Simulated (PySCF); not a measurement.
Gas-phase reaction: Si3O3 + H2SiO + 5 H2O2 = 2 Si2O(OH)6

Method: PySCF energies plus ideal-gas RRHO corrections (1 bar). † marks an energy on the PBE0/def2-TZVP geometry and frequencies; other levels use their own. MP2 freezes the core. 6-31G* has spherical d functions here. All species are closed-shell singlets. B3LYP is the form with VWN-RPA correlation. Si3O3, H2SiO, Si2O(OH)6: computed as isolated molecules; such fragments, hydroxides, amides, oligomers or adducts are transient or little studied in the gas. MP2 isn't extrapolated to the basis-set limit.

```
level               ΔH°(298 K), kJ
------------------  --------------
B3LYP/def2-TZVP†             -3210
HF/6-31G*               (withheld)
HF/def2-TZVP†           (withheld)
MP2/def2-SVP†                -3328
PBE/def2-SVP            (withheld)
PBE0/def2-SVP†               -3194
PBE0/def2-TZVP               -3298
LDA/def2-TZVP†               -3388
ωB97M-V/def2-TZVP†      (withheld)
```

**Question.** Fill in the missing entries.

**Answer.** 
- HF/6-31G*, ΔH°(298 K), kJ: -3355
- HF/def2-TZVP†, ΔH°(298 K), kJ: -3529
- PBE/def2-SVP, ΔH°(298 K), kJ: -3015
- ωB97M-V/def2-TZVP†, ΔH°(298 K), kJ: -3335
